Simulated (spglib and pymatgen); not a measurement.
```cif
data_Ca8Pb4
_chemical_formula_sum 'Ca8 Pb4'
_space_group_name_H-M_alt 'Pnma'
_space_group_IT_number 62
_space_group_name_Hall '-P 2ac 2n'
_cell_length_a 7.98963
_cell_length_b 5.12804
_cell_length_c 9.57427
_cell_angle_alpha 90.000
_cell_angle_beta 90.000
_cell_angle_gamma 90.000
loop_
_atom_site_label
_atom_site_type_symbol
_atom_site_symmetry_multiplicity
_atom_site_Wyckoff_symbol
_atom_site_fract_x
_atom_site_fract_y
_atom_site_fract_z
_atom_site_occupancy
Ca1 Ca 4 c 0.15821 0.25000 0.57183 1
Ca2 Ca 4 c 0.02097 0.25000 0.18510 1
Pb1 Pb 4 c 0.24908 0.75000 0.39367 1
```

Question: What layers does a cut along (110) meet, and what is the surface unit cell?

Answer: Surface mesh 9.494 Å × 9.574 Å, angle 90.0°, area 90.90 Å². The stacking repeats (up to a lateral shift) every 4.316 Å. Layers (atoms within 0.1 Å grouped), per mesh:

| layer | height (Å) | atoms | gap to next (Å) |
|---|---|---|---|
| 1 | 0.00 | Ca | 0.40 |
| 2 | 0.40 | Pb2 | 0.40 |
| 3 | 0.79 | Ca | 0.59 |
| 4 | 1.38 | Ca | 0.18 |
| 5 | 1.57 | Ca | 0.59 |
| 6 | 2.16 | Ca | 0.40 |
| 7 | 2.55 | Pb2 | 0.40 |
| 8 | 2.95 | Ca | 0.59 |
| 9 | 3.54 | Ca | 0.18 |
| 10 | 3.72 | Ca | 0.59 |

Structure: Materials Project mp-30478, relaxed with DFT. Worked out with spglib and pymatgen to 0.01 Å.
